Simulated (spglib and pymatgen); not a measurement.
Film: NdNiSb, P6₃/mmc (No. 194), a = b = 4.3403 Å, c = 8.3486 Å, α = β = 90.00°, γ = 120.00°.

Substrate: Pt, Fm-3m (No. 225), a = b = c = 3.9432 Å, α = β = γ = 90.00°; face (001).

### Question
How well do low-index faces of NdNiSb match Pt (001)? Give a small common cell within about 3 % in length and 1 % in angle.

### Answer
This is not unique; one that fits is lattice matching after Zur and McGill, cells up to 250 Å², about 3 % in length and 1 % in angle, strain as put on the film; geometry alone, chemistry at the interface ignored.

```tsv
film face	film meshes	substrate meshes	area (Å²)	side 1 (Å)	side 2 (Å)	angle (°)	strain 1 (%)	strain 2 (%)
(001)	12	25	194.4	8.82	22.48	78.7	+1.6	-2.1
(100)	5	24	186.6	8.36	22.31	90.0	+0.2	+2.8
(110)	3	24	186.6	8.36	22.31	90.0	+0.2	-1.1
(101)	5	26	202.1	11.50	17.63	85.6	+2.3	-0.6
```

Pt: Coordinates from mp-126 of the Materials Project (computed, not measured).

Coordinates from mp-1025087 of the Materials Project (computed, not measured). Worked out with spglib and pymatgen to 0.01 Å.
